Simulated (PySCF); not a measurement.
Gas-phase reaction: 2 Cu + Br₂ = 2 CuBr

Method: PySCF energies (xtb for GFN2) plus ideal-gas RRHO corrections (1 bar). † marks an energy on the PBE0/def2-TZVP geometry and frequencies; other levels use their own. MP2 freezes the core. 6-31G* has spherical d functions here. Open shells (unrestricted): Cu (multiplicity 2); the rest are closed-shell singlets. GFN2 has no spin-polarisation term. B3LYP is the form with VWN-RPA correlation. Br, Cu: all electrons, no relativistic terms. MP2 isn't extrapolated to the basis-set limit.

| level | ΔH°(298 K), kJ |
|---|---|
| B3LYP/6-31G* | -498 |
| B3LYP/def2-TZVP† | -404 |
| BLYP/def2-TZVP† | -391 |
| GFN2-xTB | (withheld) |
| HF/def2-TZVP† | (withheld) |
| MP2/def2-SVP† | -505 |
| PBE/def2-TZVP† | (withheld) |
| PBE0/def2-SVP† | -478 |
| r2SCAN/def2-TZVP† | -446 |
| LDA/def2-TZVP† | (withheld) |
| ωB97X-V/def2-TZVP† | -457 |

Question: Some entries are withheld; supply them.

Answer: 
- GFN2-xTB, ΔH°(298 K), kJ: -861
- HF/def2-TZVP†, ΔH°(298 K), kJ: -387
- PBE/def2-TZVP†, ΔH°(298 K), kJ: -412
- LDA/def2-TZVP†, ΔH°(298 K), kJ: -461
